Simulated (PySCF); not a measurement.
Input for PySCF: R-HF/3-21G on C2H6BBr (SMILES CCBBr), a point of a torsion scan.

```python
from pyscf import gto, scf, dft, mp
from pyscf.data.elements import chemcore

mol = gto.M(
    atom='''
    C    -0.64565443    0.82315172   -0.38031420
    C    -0.51519316   -0.58504140    0.21888110
    B    -1.81767988   -1.46169775    0.27054298
    Br   -1.81447971   -3.04816551    1.25212169
    H    -0.72221827    1.56803153    0.40815976
    H    -1.51895981    0.90263551   -1.02164659
    H     0.23199422    1.07590520   -0.97205068
    H    -0.01707402   -0.52388476    1.19137945
    H     0.18813251   -1.15916363   -0.40302306
    H    -2.79410753   -1.18979375   -0.31822110
    ''',
    basis='3-21g',
    charge=0, spin=0, verbose=3, max_memory=1800)
mf = scf.RHF(mol)
mf.conv_tol = 1e-8
mf.max_cycle = 100
mf.kernel()
if not mf.converged:
    mf = mf.newton().run(mf.mo_coeff, mf.mo_occ)
```

Task: Predict the final total energy.

Result: -2663.4079 hartree.
